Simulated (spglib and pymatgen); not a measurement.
**Ba3NaNbO6 in R-3c**

```cif
data_Ba18Na6Nb6O36
_chemical_formula_sum 'Na6 Ba18 Nb6 O36'
_space_group_name_H-M_alt 'R-3c :H'
_space_group_IT_number 167
_space_group_name_Hall '-R 3 2"c'
_cell_length_a 10.41032
_cell_length_b 10.41032
_cell_length_c 12.12284
_cell_angle_alpha 90.000
_cell_angle_beta 90.000
_cell_angle_gamma 120.000
loop_
_atom_site_label
_atom_site_type_symbol
_atom_site_symmetry_multiplicity
_atom_site_Wyckoff_symbol
_atom_site_fract_x
_atom_site_fract_y
_atom_site_fract_z
_atom_site_occupancy
Na1 Na 6 a 0.00000 0.00000 0.25000 1
Ba1 Ba 18 e 0.35225 0.35225 0.25000 1
Nb1 Nb 6 b 0.00000 0.00000 0.00000 1
O1 O 36 f 0.16971 0.14887 0.09819 1
```

Q: Decompose the zone-centre vibrations into irreducible representations and say which are IR or Raman active.

A: Point group -3m, 22 atoms in the primitive cell, 66 modes. Γ = 4A1g + 6A2g + 10Eg + 5A1u + 7A2u + 12Eu. Acoustic: A2u + Eu. IR active: 6A2u + 11Eu. Raman active: 4A1g + 10Eg. Silent: 6A2g + 5A1u. (Labels as in phonopy's character tables, standard setting.)

Q: Can this crystal be polar, piezoelectric or chiral, and how many independent tensor components has it?

A: 
* **Point group**: -3m
* **Centre of inversion**: yes
* **Chiral (Sohncke) group**: no
* **Spontaneous polarisation**: forbidden
* **Dielectric tensor**: 2 independent; non-zero ε11, ε22, ε33
* **Piezoelectric tensor**: all zero
* **Elastic tensor**: 6 independent; non-zero C11, C12, C13, C14, C22, C23, C24, C33, C44, C55, C56, C66

(Cartesian frame: a along x, b in the xy plane; Voigt indices.)

Structure: Materials Project mp-8960, relaxed with DFT. (spglib and pymatgen; tolerance 0.01 Å.)
